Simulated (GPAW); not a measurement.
# Surface energies of Li: faces and functionals

Which face of Li costs least to make, and how far does the functional move the answer?

Set-up. GPAW 26.7.0, plane waves at 450 eV with PAW setups; symmetric 1×1 slabs cut at the tabulated lattice constant (two decimals; low-temperature values for the alkali metals), atoms at bulk places, 7.5 Å of vacuum on each side, one in-plane mesh for all thicknesses, Fermi-Dirac smearing of 0.1 eV. Energies are extrapolated to zero smearing and count from the program's reference atoms. Each γ comes from a line through the energies of slabs of six layers and more, E(n) = nε + 2Aγ.

Results:

```
 face  area an atom (Å²)  γ LDA (J/m²)  γ PBE (J/m²)  γ RPBE (J/m²)
(110)               8.61          0.53          0.48           0.45
(100)              12.18          0.50          0.46           0.43
```

**Answer.** With PBE the surface energy runs from 0.46 J/m² on (100) to 0.48 J/m² on (110). (100) and (110) lie too close to order. Per surface atom the cost is 0.26 eV on (110) and 0.35 eV on (100), rising as the faces open up and each atom loses more neighbours. On every face the functionals order as LDA > PBE > RPBE, by 0.07 to 0.08 J/m² from first to last: the stronger the gradient correction to exchange, the less a surface costs.

What the numbers leave out: The surfaces are unrelaxed and unreconstructed; relaxation lowers the open faces most. All functionals use the tabulated lattice constant. Faces whose energies scatter by over 20 meV about the line were left out.

Measured cost of this study's runs, whether or not they are used above (GPAW, whole script, Li, cutoff 450 eV), on shared hosts:

| level | atoms | k-mesh | hardware | runs | wall time |
| --- | --- | --- | --- | --- | --- |
| LDA | 3 to 12 | 18×18 | 1 thread of Intel Xeon Platinum 8259CL at 2.50GHz (Skylake/Cascade Lake) | 10 | 24 s to 8.5 min each |
| PBE | 3 to 12 | 18×18 | 1 thread of Arm Neoverse V1 | 10 | 26 s to 11 min each |
| RPBE | 3 to 12 | 18×18 | 1 thread of Arm Neoverse N1 | 10 | 37 s to 15 min each |
| LDA | 4 to 14 | 15×15 | 1 thread of Arm Neoverse V1 | 10 | 20 s to 5.7 min each |
| PBE | 4 to 14 | 15×15 | 1 thread of Intel Xeon Platinum 8259CL at 2.50GHz (Skylake/Cascade Lake) | 10 | 34 s to 9 min each |
| RPBE | 4 to 14 | 15×15 | 1 thread of Arm Neoverse V2 | 10 | 21 s to 5.5 min each |

[Logs are printed without paths, hosts, clocks, repeated set-up lines and the standing remarks that a program may print on its own settings, such as how far it seeks lower states.]
